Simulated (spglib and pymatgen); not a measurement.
The cell below is in an arbitrary setting: basis, origin, orientation and order of atoms are not standard.

```
Na3TbBr6
1.0
   -6.98149     7.69051    10.75803
    7.15273     7.69051     0.00000
   14.13422     7.69051   -10.75803
Br Na Tb
12 6 2
Direct
  0.85609   0.00328   0.07166
  0.48418   0.25078   0.68566
  0.76090   0.76280   0.65471
  0.85811   0.16118   0.41174
  0.62320   0.61176   0.32468
  0.97631   0.54298   0.02994
  0.07150   0.78346   0.44689
  0.38434   0.63936   0.77815
  0.34822   0.29548   0.41594
  0.20920   0.93450   0.77692
  0.97429   0.38508   0.68986
  0.44806   0.90690   0.32345
  0.30329   0.82593   0.20084
  0.20897   0.54047   0.08062
  0.62343   0.00579   0.02098
  0.41620   0.77313   0.05080
  0.91620   0.77313   0.05080
  0.52911   0.72033   0.90076
  0.91620   0.27313   0.05080
  0.41620   0.27313   0.05080
```

Problem. Determine the space group and list the independent atoms.

Solution. Monoclinic, point group 2/m, Pearson symbol mP20; the primitive cell holds 20 atoms. Sites, in one of the equivalent choices of origin:

Space group P2₁/c (No. 14); a = 7.153 Å, b = 7.691 Å, c = 12.825 Å, α = γ = 90.00°, β = 122.98°

| atom | site | symmetry | x | y | z |
|---|---|---|---|---|---|
| Na | 2d | -1 | 0.5000 | 0.0000 | 0.5000 |
| Na | 4e | 1 | 0.7028 | 0.0899 | 0.2370 |
| Tb | 2a | -1 | 0.0000 | 0.0000 | 0.0000 |
| Br | 4e | 1 | 0.2490 | 0.3091 | 0.0810 |
| Br | 4e | 1 | 0.0936 | 0.9383 | 0.2408 |
| Br | 4e | 1 | 0.3875 | 0.8195 | 0.0669 |

Structure: Materials Project mp-1210309, relaxed with DFT. (spglib and pymatgen; tolerance 0.01 Å.)
